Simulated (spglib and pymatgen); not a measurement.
Space group Pnma (No. 62); a = 17.5407 Å, b = 3.9143 Å, c = 3.9819 Å, α = 90.00°, β = 90.00°, γ = 90.00°

```
atom  site  symmetry       x       y       z
----  ----  --------  ------  ------  ------
Nd      4c       .m.  0.3545  0.2500  0.2721
As      4c       .m.  0.0020  0.7500  0.2954
S       4c       .m.  0.1868  0.2500  0.2698
```

In the conventional cell, repeated periodically, the Nd atom at (0.3545, 0.2500, 0.2721) of the first cell is removed; no atom relaxes.

Q: Which space group has the crystal after this change?

A: Monoclinic, point group m (order 2, from 8), Pearson symbol mP11. (No energy is implied.) Sites in one of the equivalent settings:

Space group Pm (No. 6); a = 3.9819 Å, b = 3.9143 Å, c = 17.5407 Å, α = 90.00°, β = 90.00°, γ = 90.00°

| atom | site | symmetry | x | y | z |
|---|---|---|---|---|---|
| Nd | 1b | m | 0.2279 | 0.5000 | 0.8545 |
| Nd | 1a | m | 0.7721 | 0.0000 | 0.1455 |
| Nd | 1a | m | 0.7279 | 0.0000 | 0.6455 |
| As | 1a | m | 0.2046 | 0.0000 | 0.5020 |
| As | 1b | m | 0.7954 | 0.5000 | 0.4980 |
| As | 1b | m | 0.7046 | 0.5000 | 0.9980 |
| As | 1a | m | 0.2954 | 0.0000 | 0.0020 |
| S | 1b | m | 0.2302 | 0.5000 | 0.6868 |
| S | 1a | m | 0.7698 | 0.0000 | 0.3132 |
| S | 1a | m | 0.7302 | 0.0000 | 0.8132 |
| S | 1b | m | 0.2698 | 0.5000 | 0.1868 |

Coordinates from mp-1101764 of the Materials Project (computed, not measured). Worked out with spglib and pymatgen to 0.01 Å.
